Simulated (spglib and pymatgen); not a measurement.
The cell below is in an arbitrary setting: basis, origin, orientation and order of atoms are not standard.

```cif
data_As4Mn6
_chemical_formula_sum 'As4 Mn6'
_space_group_name_H-M_alt 'P 1'
_space_group_IT_number 1
_cell_length_a 6.75644
_cell_length_b 6.66497
_cell_length_c 12.86731
_cell_angle_alpha 15.139
_cell_angle_beta 84.532
_cell_angle_gamma 80.836
loop_
_space_group_symop_operation_xyz
  'x, y, z'
loop_
_atom_site_label
_atom_site_type_symbol
_atom_site_fract_x
_atom_site_fract_y
_atom_site_fract_z
_atom_site_occupancy
As1 As 0.24730 0.34370 0.41652 1
As2 As 0.08155 0.50945 0.60601 1
As3 As 0.60570 0.98530 0.91560 1
As4 As 0.77145 0.81955 0.72611 1
Mn1 Mn 0.42650 0.16450 0.66606 1
Mn2 Mn 0.92650 0.66450 0.16606 1
Mn3 Mn 0.51696 0.07404 0.05885 1
Mn4 Mn 0.10029 0.49071 0.97033 1
Mn5 Mn 0.75271 0.83829 0.36179 1
Mn6 Mn 0.33604 0.25496 0.27327 1
```

Task: Find the space group, the conventional cell and the occupied Wyckoff positions.

Result: Monoclinic, point group 2/m, Pearson symbol mS20; the primitive cell holds 10 atoms. Sites, in one of the equivalent choices of origin:

Space group C2/m (No. 12); a = 12.8673 Å, b = 3.4813 Å, c = 8.7022 Å, α = γ = 90.00°, β = 131.71°

| atom | site | symmetry | x | y | z |
|---|---|---|---|---|---|
| Mn | 4i | m | 0.3043 | 0.0000 | 0.6738 |
| Mn | 4i | m | 0.3928 | 0.0000 | 0.0905 |
| Mn | 2d | 2/m | 0.0000 | 0.5000 | 0.5000 |
| Mn | 2a | 2/m | 0.0000 | 0.0000 | 0.0000 |
| As | 4i | m | 0.0600 | 0.0000 | 0.3449 |
| As | 4i | m | 0.2495 | 0.0000 | 0.1792 |

The structure is the DFT-relaxed one (GGA, GGA+U or r2SCAN) of Materials Project entry mp-28916. (spglib and pymatgen; tolerance 0.01 Å.)
